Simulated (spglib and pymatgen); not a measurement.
# Tl$_{2}$Pt$_{3}$ in P6₃/mmc

Space group P6₃/mmc (No. 194); a = b = 5.6924 Å, c = 14.0344 Å, α = β = 90.00°, γ = 120.00°

| atom | site | symmetry | x | y | z |
|---|---|---|---|---|---|
| Tl | 2b | -6m2 | 0.0000 | 0.0000 | 0.2500 |
| Tl | 2c | -6m2 | 0.3333 | 0.6667 | 0.2500 |
| Tl | 4f | 3m. | 0.6667 | 0.3333 | 0.0927 |
| Pt | 12k | .m. | 0.1661 | 0.3322 | 0.0862 |

Q: Decompose the zone-centre vibrations into irreducible representations and say which are IR or Raman active.

A: Point group 6/mmm, 20 atoms in the primitive cell, 60 modes. Γ = 3A1g + A2g + 5B1g + B2g + 4E1g + 6E2g + A1u + 5A2u + B1u + 3B2u + 6E1u + 4E2u. Acoustic: A2u + E1u. IR active: 4A2u + 5E1u. Raman active: 3A1g + 4E1g + 6E2g. Silent: A2g + 5B1g + B2g + A1u + B1u + 3B2u + 4E2u. (Labels as in phonopy's character tables, standard setting.)

Q: Which tensor components does the point group allow?

A: 
| Property | Result |
|---|---|
| Point group | 6/mmm |
| Centre of inversion | yes |
| Chiral (Sohncke) group | no |
| Spontaneous polarisation | forbidden |
| Dielectric tensor | 2 independent; non-zero ε11, ε22, ε33 |
| Piezoelectric tensor | all zero |
| Elastic tensor | 5 independent; non-zero C11, C12, C13, C22, C23, C33, C44, C55, C66 |

(Cartesian frame: a along x, b in the xy plane; Voigt indices.)

Structure: Materials Project mp-30853, relaxed with DFT. Worked out with spglib and pymatgen to 0.01 Å.
